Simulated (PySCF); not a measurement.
Computed IR spectrum (relative IR intensity) of a molecule C₃H₈ClFSi. The structure is a stationary point at ωB97X-D3(BJ)/def2-SVP. One conformer was computed; it need not be the lowest. The numbers are results of PySCF with ωB97X-D3(BJ)/def2-SVP, not measurements. Frequencies are harmonic and unscaled.

ν (cm⁻¹): 240 (w), 289 (w), 622 (w), 674 (w), 717 (w), 736 (m), 765 (vw), 783 (s), 846 (w), 901 (vs), 929 (m), 959 (vs), 1038 (w), 1134 (w), 1207 (m), 1290 (m), 1310 (w), 1333 (m), 1423 (w), 1443 (vw), 2268 (vs), 3071 (w), 3114 (w), 3134 (vw), 3166 (vw), 3183 (w) (against the strongest line: vs over 80 %, s over 45 %, m over 15 %, w over 4 %, vw less)

**Question.** Pick the molecule that these values belong to.
A. C[C@@H](F)[Si@@H](C)Cl
B. CC[Si@H](Cl)CF
C. C[Si@H](F)CCCl
D. FC[SiH2]CCCl

**Answer.** C, C[Si@H](F)CCCl
